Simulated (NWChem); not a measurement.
```csv
,SMILES,formula,geometry optimised at
A,C1C[Se]C1,C3H6Se,PBE0/def2-SVP
B,[SeH]C1CC1,C3H6Se,PBE0/def2-SVP
C,O[C@H]1C[C@@H]1F,C3H5FO,PBE0/def2-SVP
D,[SeH]CC=C,C3H6Se,PBE0/def2-SVP
```

### Question
Rank by dipole moment, lowest first, as NWChem gives it at r2SCAN/def2-SVP. Flexible species stand in one conformer each, which need not be the lowest.

### Answer
D (1.18 D), B (1.43 D), A (1.77 D), C (2.32 D)
